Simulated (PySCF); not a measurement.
Gas-phase reaction: 3 InH + 3 C2H3 (vinyl) ⇌ 3 InCH3 + C3H3 (propargyl)

Method: PySCF energies plus ideal-gas RRHO corrections (1 bar). † marks an energy on the PBE0/def2-TZVP geometry and frequencies; other levels use their own. Open shells (unrestricted): C2H3 (vinyl) (multiplicity 2), C3H3 (propargyl) (multiplicity 2); the rest are closed-shell singlets. B3LYP is the form with VWN-RPA correlation. In: scalar-relativistic def2 core potential, no spin-orbit coupling. InH, InCH3: computed as isolated molecules; such fragments, hydroxides, amides, oligomers or adducts are transient or little studied in the gas.

```tsv
level	ΔH°(298 K), kJ
B3LYP/def2-TZVP†	-631
M06-2X/def2-TZVP†	…
PBE/def2-SVP	…
PBE0/def2-QZVP†	…
PBE0/def2-SVP†	-664
PBE0/def2-TZVP	-669
```

Fill in the missing entries.


- M06-2X/def2-TZVP†, ΔH°(298 K), kJ: -683
- PBE/def2-SVP, ΔH°(298 K), kJ: -662
- PBE0/def2-QZVP†, ΔH°(298 K), kJ: -673
